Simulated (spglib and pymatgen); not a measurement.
Space group P-3m1 (No. 164); a = b = 5.973 Å, c = 7.368 Å, α = β = 90.00°, γ = 120.00°

```csv
atom,site,symmetry,x,y,z
Ba,2d,3m.,0.6667,0.3333,0.3323
Ba,1a,-3m.,0.0000,0.0000,0.0000
Ca,1b,-3m.,0.0000,0.0000,0.5000
Ta,2d,3m.,0.3333,0.6667,0.1683
O,6i,.m.,0.1772,0.3545,0.3132
O,3e,.2/m.,0.0000,0.5000,0.0000
```

All O atoms are moved by 0.15 Å along [001], the rest is kept.

Problem. Give the symmetry of the changed crystal and its independent sites.

Solution. Trigonal, point group 3m (order 6, from 12), Pearson symbol hP15. Sites in one of the equivalent settings:

Space group P3m1 (No. 156); a = b = 5.973 Å, c = 7.368 Å, α = β = 90.00°, γ = 120.00°

| atom | site | symmetry | x | y | z |
|---|---|---|---|---|---|
| Ba | 1c | 3m. | 0.6667 | 0.3333 | 0.3323 |
| Ba | 1b | 3m. | 0.3333 | 0.6667 | 0.6677 |
| Ba | 1a | 3m. | 0.0000 | 0.0000 | 0.0000 |
| Ca | 1a | 3m. | 0.0000 | 0.0000 | 0.5000 |
| Ta | 1c | 3m. | 0.6667 | 0.3333 | 0.8317 |
| Ta | 1b | 3m. | 0.3333 | 0.6667 | 0.1683 |
| O | 3d | .m. | 0.1772 | 0.3545 | 0.3335 |
| O | 3d | .m. | 0.3545 | 0.1772 | 0.7072 |
| O | 3d | .m. | 0.5000 | 0.5000 | 0.0204 |

The structure is the DFT-relaxed one (GGA, GGA+U or r2SCAN) of Materials Project entry mp-1228141. Worked out with spglib and pymatgen to 0.01 Å.
